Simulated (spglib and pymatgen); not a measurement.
## La3Al in Pm-3m

Space group Pm-3m (No. 221); a = b = c = 4.9775 Å, α = β = γ = 90.00°

| atom | site | symmetry | x | y | z |
|---|---|---|---|---|---|
| La | 3c | 4/mm.m | 0.0000 | 0.5000 | 0.5000 |
| Al | 1a | m-3m | 0.0000 | 0.0000 | 0.0000 |

Expand the sites to the full conventional cell.

4 atoms, in fractional coordinates:

```tsv
atom	x	y	z
La	0.0000	0.5000	0.5000
La	0.5000	0.0000	0.5000
La	0.5000	0.5000	0.0000
Al	0.0000	0.0000	0.0000
```

Structure: Materials Project mp-10889, relaxed with DFT. (spglib and pymatgen; tolerance 0.01 Å.)
